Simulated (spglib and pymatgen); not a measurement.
# Be2V in P6₃/mmc

Space group P6₃/mmc (No. 194); a = 4.3615 Å, b = 4.3615 Å, c = 7.0332 Å, α = 90.00°, β = 90.00°, γ = 120.00°

```tsv
atom	site	symmetry	x	y	z
Be	2a	-3m.	0.0000	0.0000	0.0000
Be	6h	mm2	0.3428	0.1714	0.2500
V	4f	3m.	0.3333	0.6667	0.0671
```

Generate every atomic position in the conventional cell.

12 atoms, in fractional coordinates:

```csv
atom,x,y,z
Be,0.0000,0.0000,0.0000
Be,0.0000,0.0000,0.5000
Be,0.1714,0.3428,0.7500
Be,0.1714,0.8286,0.7500
Be,0.3428,0.1714,0.2500
Be,0.6572,0.8286,0.7500
Be,0.8286,0.1714,0.2500
Be,0.8286,0.6572,0.2500
V,0.3333,0.6667,0.0671
V,0.3333,0.6667,0.4329
V,0.6667,0.3333,0.5671
V,0.6667,0.3333,0.9329
```

Structure: Materials Project mp-11281, relaxed with DFT. Worked out with spglib and pymatgen to 0.01 Å.
